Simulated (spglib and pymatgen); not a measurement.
ErAlAu: orthorhombic, a = 7.0811 Å, b = 4.4184 Å, c = 7.7282 Å, α = 90.00°, β = 90.00°, γ = 90.00°.

### Question
Compute d for (1 1 -1) and (123) and their interplanar angle.

### Answer
d(1 1 -1) = 3.373 Å, d(123) = 1.632 Å, angle between normals 66.6°; both lie in the zone [5 -4 1].

### Question
Compute d for (-2 1 3) and (1 -2 2) and their interplanar angle.

### Answer
d(-2 1 3) = 1.884 Å, d(1 -2 2) = 1.851 Å, angle between normals 98.4°; both lie in the zone [873].

### Question
Compute d for (0 1 -1) and (230) and their interplanar angle.

### Answer
d(0 1 -1) = 3.836 Å, d(230) = 1.360 Å, angle between normals 36.7°; both lie in the zone [3 -2 -2].

The structure is the DFT-relaxed one (GGA, GGA+U or r2SCAN) of Materials Project entry mp-1102155. (spglib and pymatgen; tolerance 0.01 Å.)
